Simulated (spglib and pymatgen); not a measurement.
```cif
data_Li4Sn8Tb4
_chemical_formula_sum 'Li4 Tb4 Sn8'
_space_group_name_H-M_alt 'Cmcm'
_space_group_IT_number 63
_space_group_name_Hall '-C 2c 2'
_cell_length_a 4.35114
_cell_length_b 19.09842
_cell_length_c 4.53372
_cell_angle_alpha 90.000
_cell_angle_beta 90.000
_cell_angle_gamma 90.000
loop_
_atom_site_label
_atom_site_type_symbol
_atom_site_symmetry_multiplicity
_atom_site_Wyckoff_symbol
_atom_site_fract_x
_atom_site_fract_y
_atom_site_fract_z
_atom_site_occupancy
Li1 Li 4 c 0.00000 0.17336 0.75000 1
Tb1 Tb 4 c 0.00000 0.60608 0.25000 1
Sn1 Sn 4 c 0.00000 0.04366 0.75000 1
Sn2 Sn 4 c 0.00000 0.24759 0.25000 1
```

### Question
Decompose the zone-centre vibrations into irreducible representations and say which are IR or Raman active.

### Answer
Point group mmm, 8 atoms in the primitive cell, 24 modes. Γ = 4Ag + 4B1g + 4B3g + 4B1u + 4B2u + 4B3u. Acoustic: B1u + B2u + B3u. IR active: 3B1u + 3B2u + 3B3u. Raman active: 4Ag + 4B1g + 4B3g. Silent: none. (Labels as in phonopy's character tables, standard setting.)

The structure is the DFT-relaxed one (GGA, GGA+U or r2SCAN) of Materials Project entry mp-1078515. Analysis: spglib and pymatgen, 0.01 Å.
